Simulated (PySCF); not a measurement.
C$_{3}$H$_{8}$ClGe (SMILES [CH2][Ge]([CH3])([CH3])[Cl]), doublet, geometry from GFN2-xTB; DF-B3LYP/6-311G** run with PySCF.

The PySCF input:
```python
from pyscf import gto, scf, dft

mol = gto.Mole()
mol.atom = '''
    C    -0.683058    1.771764   -0.778812
    Ge   -0.073933    0.028194   -0.258142
    C     1.574757   -0.537788   -1.237480
    C    -1.485424   -1.373487   -0.456514
    Cl    0.426435    0.129532    1.806013
    H    -0.720444    2.597804   -0.091916
    H    -1.007504    1.985729   -1.780794
    H     2.381282    0.166228   -1.058179
    H     1.887664   -1.519139   -0.893913
    H     1.383060   -0.584334   -2.304310
    H    -1.096601   -2.335045   -0.135206
    H    -2.350207   -1.128026    0.151938
    H    -1.798429   -1.450397   -1.492470
'''
mol.basis = '6-311g**'
mol.charge = 0
mol.spin = 1
mol.verbose = 4
mol.build()

mf = dft.UKS(mol)
mf.xc = 'b3lyp'
mf.grids.level = 1
mf = mf.density_fit(auxbasis='def2-universal-jkfit')
mf.kernel()
```

What the program printed (banner, timings and long lists left out):

```
PySCF version 2.14.0

[INPUT] verbose = 4
[INPUT] num. atoms = 13
[INPUT] num. electrons = 75
[INPUT] charge = 0
[INPUT] spin (= nelec alpha-beta = 2S) = 1
[INPUT] symmetry False subgroup None
[INPUT] Mole.unit = angstrom
[INPUT] Symbol           X                Y                Z      unit          X                Y                Z       unit  Magmom
[INPUT]  1 C     -0.683058000000   1.771764000000  -0.778812000000 AA   -1.290792547193   3.348148717364  -1.471741382525 Bohr   0.0
[INPUT]  2 Ge    -0.073933000000   0.028194000000  -0.258142000000 AA   -0.139713121567   0.053278938356  -0.487817681247 Bohr   0.0
[INPUT]  3 C      1.574757000000  -0.537788000000  -1.237480000000 AA    2.975859442742  -1.016272033078  -2.338498284627 Bohr   0.0
[INPUT]  4 C     -1.485424000000  -1.373487000000  -0.456514000000 AA   -2.807044538856  -2.595514265650  -0.862686432030 Bohr   0.0
[INPUT]  5 Cl     0.426435000000   0.129532000000   1.806013000000 AA    0.805845359929   0.244780004367   3.412869947404 Bohr   0.0
[INPUT]  6 H     -0.720444000000   2.597804000000  -0.091916000000 AA   -1.361441848086   4.909138085300  -0.173696066466 Bohr   0.0
[INPUT]  7 H     -1.007504000000   1.985729000000  -1.780794000000 AA   -1.903906629404   3.752483967606  -3.365212944269 Bohr   0.0
[INPUT]  8 H      2.381282000000   0.166228000000  -1.058179000000 AA    4.499970805357   0.314125394234  -1.999668500766 Bohr   0.0
[INPUT]  9 H      1.887664000000  -1.519139000000  -0.893913000000 AA    3.567167975201  -2.870756655146  -1.689250749188 Bohr   0.0
[INPUT] 10 H      1.383060000000  -0.584334000000  -2.304310000000 AA    2.613604613841  -1.104231225272  -4.354514806097 Bohr   0.0
[INPUT] 11 H     -1.096601000000  -2.335045000000  -0.135206000000 AA   -2.072275557924  -4.412595538535  -0.255502310398 Bohr   0.0
[INPUT] 12 H     -2.350207000000  -1.128026000000   0.151938000000 AA   -4.441247566036  -2.131660201389   0.287121207914 Bohr   0.0
[INPUT] 13 H     -1.798429000000  -1.450397000000  -1.492470000000 AA   -3.398538264475  -2.740853101891  -2.820359549130 Bohr   0.0

nuclear repulsion = 469.939215482769
number of shells = 86
number of NR pGTOs = 289
number of NR cGTOs = 172
basis = 6-311g**
ecp = {}

******** <class 'pyscf.df.df_jk.DFUKS'> ********
method = DFUKS
initial guess = minao
damping factor = 0
level_shift factor = 0
DIIS = <class 'pyscf.scf.diis.CDIIS'>
diis_start_cycle = 1
diis_space = 8
diis_damp = 0
SCF conv_tol = 1e-09
SCF conv_tol_grad = None
SCF max_cycles = 50
direct_scf = False
number electrons alpha = 38  beta = 37
XC library pyscf.dft.libxc version 7.1.2
    S. Lehtola, C. Steigemann, M. J. T. Oliveira, and M. A. L. Marques,  SoftwareX 7, 1–5 (2018)
XC functionals = b3lyp
    P. J. Stephens, F. J. Devlin, C. F. Chabalowski, and M. J. Frisch,  J. Phys. Chem. 98, 11623 (1994)
radial grids:
    Treutler-Ahlrichs [JCP 102, 346 (1995); DOI:10.1063/1.469408] (M4) radial grids

becke partition: Becke, JCP 88, 2547 (1988); DOI:10.1063/1.454033
pruning grids: <function nwchem_prune>
grids dens level: 1
symmetrized grids: False
atomic radii adjust function: <function treutler_atomic_radii_adjust>
small_rho_cutoff = 0
Set gradient conv threshold to 3.16228e-05
tot grids = 49048
******** <class 'pyscf.df.df.DF'> ********
auxbasis = def2-universal-jkfit
init E= -2654.48790066558

cycle= 1 E= -2656.27272288738  delta_E= -1.78  |g|= 1.23  |ddm|= 1.94
cycle= 2 E= -2656.1810543768  delta_E= 0.0917  |g|= 1.06  |ddm|= 0.875
cycle= 3 E= -2656.3926720495  delta_E= -0.212  |g|= 0.303  |ddm|= 0.65
cycle= 4 E= -2656.41035279373  delta_E= -0.0177  |g|= 0.0333  |ddm|= 0.16
cycle= 5 E= -2656.41089791066  delta_E= -0.000545  |g|= 0.00559  |ddm|= 0.0339
cycle= 6 E= -2656.41091398789  delta_E= -1.61e-05  |g|= 0.00282  |ddm|= 0.00772
cycle= 7 E= -2656.41091840374  delta_E= -4.42e-06  |g|= 0.000603  |ddm|= 0.00287
cycle= 8 E= -2656.41091878413  delta_E= -3.8e-07  |g|= 0.00033  |ddm|= 0.00121
cycle= 9 E= -2656.41091885012  delta_E= -6.6e-08  |g|= 0.000102  |ddm|= 0.000395
cycle= 10 E= -2656.41091885576  delta_E= -5.64e-09  |g|= 3.47e-05  |ddm|= 0.00012
cycle= 11 E= -2656.41091885647  delta_E= -7.06e-10  |g|= 9.68e-06  |ddm|= 5.06e-05
Extra cycle  E= -2656.41091885645  delta_E= 1.32e-11  |g|= 1.2e-05  |ddm|= 2.59e-05
converged SCF energy = -2656.41091885645  <S^2> = 0.75384537  2S+1 = 2.0038417
```
